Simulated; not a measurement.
**Whose spectrum is this?**

Method: r2SCAN, independent particles, without spin-orbit coupling, line width 0.1 eV (Gaussian); metals get a typed carrier damping. The response is along the first axis of the cell.

(E (eV), Im ε): (0.50, 6.10), (0.75, 1.87), (1.00, 0.95), (1.25, 0.75), (1.50, 0.65), (1.75, 0.56), (2.00, 0.43), (2.25, 0.32), (2.50, 0.25), (2.75, 0.20), (3.00, 0.16), (3.25, 0.14), (3.50, 0.12), (3.75, 0.10), (4.00, 0.09), (4.25, 0.09), (4.50, 0.11), (4.75, 0.15), (5.00, 0.17), (5.25, 0.17), (5.50, 0.17), (5.75, 0.18), (6.00, 0.21), (6.25, 0.20), (6.50, 0.10), (6.75, 0.11), (7.00, 0.27), (7.25, 0.23), (7.50, 0.15), (7.75, 0.14), (8.00, 0.14), (8.25, 0.11), (8.50, 0.08), (8.75, 0.06), (9.00, 0.05), (9.25, 0.04), (9.50, 0.03), (9.75, 0.03), (10.00, 0.03), (10.25, 0.02), (10.50, 0.01), (10.75, 0.01), (11.00, 0.01), (11.25, 0.02), (11.50, 0.01), (11.75, 0.01), (12.00, 0.01), (12.25, 0.01), (12.50, 0.01), (12.75, 0.00), (13.00, 0.00), (13.25, 0.00), (13.50, 0.05), (13.75, 0.25), (14.00, 0.33), (14.25, 0.26), (14.50, 0.28), (14.75, 0.44), (15.00, 0.56), (15.25, 0.51), (15.50, 0.52), (15.75, 0.56), (16.00, 0.62)

**Question.** Which of these systems gave the spectrum?
A. Sr2AlPd2 (Fdd2)
B. Rb (Im-3m)
C. Al2O3 (R-3c)

**Answer.** B. Rb (Im-3m): a metal, with a Drude term, main peak of the conductivity above 1 eV at 19.38 eV. The others: Sr2AlPd2 (Fdd2), a metal, with a Drude term, main peak of the conductivity above 1 eV at 4.80 eV; Al2O3 (R-3c), least direct gap 7.11 eV, ε∞ = 3.06 along the first axis.

Measured cost of this study's runs, whether or not they are used above, on shared hosts:

| run | level | formula | atoms | k-mesh | cutoff | dense mesh | hardware | wall time |
| --- | --- | --- | --- | --- | --- | --- | --- | --- |
| SCF and bands | PBE | Rb | 1 | 6×6×6 | 420 eV | – | 4 threads of Intel Xeon Platinum 8488C (Sapphire Rapids) | 0.55 s |
| SCF and optical response | r2SCAN | Rb | 1 | 8×8×8 | 500 eV | 10×10×10 | 4 threads of Intel Xeon Platinum 8488C (Sapphire Rapids) | 10 s |
| SCF and bands | PBE | Sr2AlPd2 | 10 | 5×5×5 | 420 eV | – | 4 threads of Arm Neoverse V1 | 39 s |
| SCF and optical response | r2SCAN | Sr2AlPd2 | 10 | 5×5×5 | 500 eV | 4×4×4 | 4 threads of Arm Neoverse V1 | 17 min |
| SCF and bands | PBE | Al2O3 | 10 | 6×6×6 | 420 eV | – | 8 threads of Arm Neoverse V2 | 1.5 s |
| SCF and optical response | r2SCAN | Al2O3 | 10 | 6×6×6 | 500 eV | 6×6×6 | 8 threads of Arm Neoverse V2 | 17 s |
